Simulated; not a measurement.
# Na3MoO4Cl (P4/nmm): the dielectric response by several routes, part 2 of 2

How strongly does Na3MoO4Cl (P4/nmm) screen? Routes: perturbation theory, a sum over states and the RPA step of G0W0.

Linear response on PBE, plane waves, PAW. Known limits of the many-body steps: not at the basis limit; no spin-orbit coupling; coarse k mesh.

So far. Step 2 (Response to a homogeneous field): One over ε∞ averages 0.38, above the quarter of exact exchange in PBE0, which should therefore fall short. Step 3 (Independent-particle spectrum): The sum gives ε∞ = 3.38 and 3.53 without local fields.

## (3) Independent-particle spectrum (continued)

Level of this step: independent-particle optics on PBE, plane waves, PAW; PAW set soft_1.

The loss function has structure finer than the step of the table below, so its rows give means over 0.5 eV, whole bins alone (the curve runs from 0 to 25 eV). Peaks (eV: height): xx=yy 5.30: 0.328, 14.20: 0.956, 18.60: 1.02, 20.30: 1.32, 22.10: 1.05; zz 5.30: 0.282, 8.40: 0.816, 14.20: 1.46, 16.70: 1.09, 20.30: 1.03, 22.20: 1.13.

Independent particles, no local fields, Gaussian width 0.2 eV. Table of loss function by photon energy; means over each step:

```csv
photon energy (eV),xx=yy,zz
3.5,0,0
4.0,1.7e-4,1.8e-4
4.5,0.0211,0.0236
5.0,0.162,0.142
5.5,0.178,0.195
6.0,0.0760,0.101
6.5,0.118,0.0727
7.0,0.160,0.153
7.5,0.213,0.192
8.0,0.241,0.232
8.5,0.301,0.518
9.0,0.233,0.297
9.5,0.252,0.245
10.0,0.375,0.349
10.5,0.421,0.362
11.0,0.416,0.329
11.5,0.449,0.289
12.0,0.599,0.385
12.5,0.662,0.525
13.0,0.760,0.645
13.5,0.691,0.795
14.0,0.888,1.22
14.5,0.865,1.28
15.0,0.767,0.861
15.5,0.772,0.981
16.0,0.800,0.986
16.5,0.810,1.05
17.0,0.832,1.05
17.5,0.879,0.999
18.0,0.934,0.888
18.5,0.998,0.864
19.0,0.948,0.719
19.5,0.730,0.543
20.0,0.859,0.725
20.5,1.07,0.877
21.0,0.747,0.731
21.5,0.791,0.744
22.0,0.990,0.963
22.5,0.860,1.01
23.0,0.779,0.896
23.5,0.690,0.805
24.0,0.639,0.660
24.5,0.605,0.757
```

## (4) RPA screening from the G0W0 run

Now the one-shot GW correction: screening in the RPA, then the self-energy of the levels asked for. This step takes PAW set soft_1 files.

This step: G0W0 on PBE, plane waves, PAW; PAW set soft_1.

Input file input.yaml:

```yaml
crystal:
  lattice:
    - [7.4942, 0.0, 0.0]
    - [0.0, 7.4942, 0.0]
    - [0.0, 0.0, 5.3409]
  atoms:
    - { symbol: Na, position: [0.75, 0.75, 0.0] }
    - { symbol: Na, position: [0.75, 0.25, 0.0] }
    - { symbol: Na, position: [0.25, 0.25, 0.0] }
    - { symbol: Na, position: [0.25, 0.75, 0.0] }
    - { symbol: Na, position: [0.5, 0.0, 0.6389095619] }
    - { symbol: Na, position: [0.0, 0.5, 0.3610904381] }
    - { symbol: Mo, position: [0.0, 0.0, 0.5] }
    - { symbol: Mo, position: [0.5, 0.5, 0.5] }
    - { symbol: Cl, position: [0.5, 0.0, 0.155433647] }
    - { symbol: Cl, position: [0.0, 0.5, 0.844566353] }
    - { symbol: O, position: [0.810272275, 0.0, 0.7004856242] }
    - { symbol: O, position: [0.5, 0.310272275, 0.7004856242] }
    - { symbol: O, position: [0.189727725, 0.0, 0.7004856242] }
    - { symbol: O, position: [0.5, 0.689727725, 0.7004856242] }
    - { symbol: O, position: [0.310272275, 0.5, 0.2995143758] }
    - { symbol: O, position: [0.0, 0.189727725, 0.2995143758] }
    - { symbol: O, position: [0.689727725, 0.5, 0.2995143758] }
    - { symbol: O, position: [0.0, 0.810272275, 0.2995143758] }
kpoints:
  mp_grid: { grid: [2, 2, 4] }
hamiltonian:
  xc: pbe
  pseudopotentials: { kind: paw, paw: { folder: soft_1 } }
scf:
  occupations: { method: fixed }
gw:
  n_empty_bands: 1009
  ecut_chi: 130.0
  qp_bands: [v4, c4]
  qp_kpoints: band_edges
  screening: { model: contour_deformation }
```

The run is started by

```bash
> dft run input.yaml --threads 2 --pin off --max-ram 92160MiB --backend cuda --events-out ev --progress --plain --runs-dir out --devices 1 --max-vram 13GiB
```

Numbers of over 12 decimals in the logs are rounded to 6 here.

The log of the run:

```text
GPUs: using 1 of 1 available (devices: 1).
[...]
GPU FFT provider: cuFFT
GPU libraries: cuBLAS 13.8.2, cuFFT 12.4.0, cuSOLVER 12.3.4
Crystal: 18 atoms, lattice volume = 299.961 Å³
Basis set: ecut = 420 eV, 5889 PW (Γ)
Bands: 90, of which v1, the nominal top of the filled ones, is band 72 counted from 1 (71 counted from 0)
Symmetry: 16 space group operations
[...]
k-points: 9 of 16
[...]
0    76      7.2312   -16.7546    -3.8183   -22.5232  0.7794     9.2250     9.1815  root
[...]
8    73      7.0366   -16.1502    -3.8651   -21.9057  0.7851     8.9662     8.9270  root
     8    74      7.0366   -16.1502    -3.8651   -21.9057  0.7851     8.9662     8.9270  root
     8    75      7.3338   -16.7485    -3.8024   -22.5021  0.7810     9.3278     9.2850  root
     8    76      7.3338   -16.7485    -3.8024   -22.5021  0.7810     9.3278     9.2850  root
[key lines of the parts left out:]
SCF converged after 10 iterations
Free energy (F): -25546.003183 eV
Fermi energy:    2.404055 eV
```

Elapsed: 54 s, on 1 × NVIDIA H100 80GB HBM3 (shared by 6 runs) with 2 threads of AMD EPYC 7R13 (Zen 3), shared host; peak memory 3.2 GiB.

Numbers from this step:

- bands summed: 1081
- RPA ε∞ on this mesh (eigenvalues): 2.518, 2.518, 2.529
- plane waves in the screening matrix: 1001
- G0W0 gap on the mesh: 7.084 eV
- k of the valence top: -0.5, -0.5, -0.5
- k of the conduction bottom: 0, 0, 0
- starting gap on the mesh: 4.314 eV
- least direct G0W0 gap on the computed points: 7.102 eV

The gap on the mesh goes from 4.31 eV to 7.08 eV, a correction of +2.77 eV, though a band edge has moved to another state.

Mean over the mesh in bins of 0.25 1/Å. Static inverse dielectric function, diagonal against length of q+G:

```csv
length of q+G (Å⁻¹),"static inverse dielectric function, diagonal"
0.29,0.405
0.52,0.430
0.75,0.466
1.00,0.508
1.29,0.567
1.52,0.623
1.77,0.680
2.01,0.729
2.24,0.768
2.50,0.804
2.75,0.832
3.00,0.856
3.25,0.875
3.49,0.891
3.76,0.906
3.99,0.918
4.25,0.929
4.50,0.939
4.75,0.948
5.01,0.956
5.25,0.962
5.50,0.968
5.73,0.973
```

## (5) The values together

Times are wall times on 1 × NVIDIA H100 80GB HBM3 (shared by 6 runs) with 2 threads of AMD EPYC 7R13 (Zen 3), shared host, good to a factor of about two.

```csv
method,mesh,"ε∞, low",middle,high,mean,time
perturbation theory (local fields and xc kernel),4×4×4,2.66,2.66,2.67,2.67,33 s
sum over states (no local fields),4×4×4,3.38,3.38,3.53,3.43,51 s
"RPA with local fields, on the GW mesh",2×2×4,2.52,2.52,2.53,2.52,54 s
```

## (6) Outcome

| Quantity | Value |
| --- | --- |
| perturbation theory (local fields and xc kernel) | 2.66, 2.66, 2.67 |
| sum over states (no local fields) | 3.38, 3.38, 3.53 |
| RPA with local fields, on the GW mesh | 2.52, 2.52, 2.53 |

What this shows: Mean Born effective charge: Na1 1.18, Na5 1.18, Mo7 3.17, Cl9 -1.08, O11 -1.41 e. Distinct peaks of the ε₂ (xx=yy) stand at 4.9, 7.0 and 9.5 eV; the one at 4.9 eV is strongest. The most distinct maxima of the loss function (xx=yy) lie at 5.3, 14.2, 18.6, 20.3 and 22.1 eV, the highest at 20.3 eV. The sum without local fields gives 3.43 in the mean against 2.67 by perturbation theory; local fields lower ε∞ and the xc kernel gives part of it back, though the sum also carries the error of its own mesh. The RPA values on the 2×2×4 mesh average 0.95 times those of perturbation theory (means 2.52 and 2.67). Without the xc kernel RPA should lie a little lower, as the mean does. PBE usually puts the gap too low, which tends to raise ε∞. Ions are clamped, so the lattice part of the static constant is not in these numbers.

[Paths, hosts, dates, memory and timing lines, banners, echoed tables and standing remarks are left out of the program output.]

[Logs are printed without paths, hosts, clocks, repeated set-up lines and the standing remarks that a program may print on its own settings, such as how far it seeks lower states.]

[Runs of the session that timed out or met a known fault of the program may be left out.]

[Cells called generated may have been cut or substituted from an entry of the Crystallography Open Database or the Materials Project.]

[Hosts, paths, dates, database ids (printed as entryN), source tags and the programs' standing remarks are cut or masked in the printed files.]
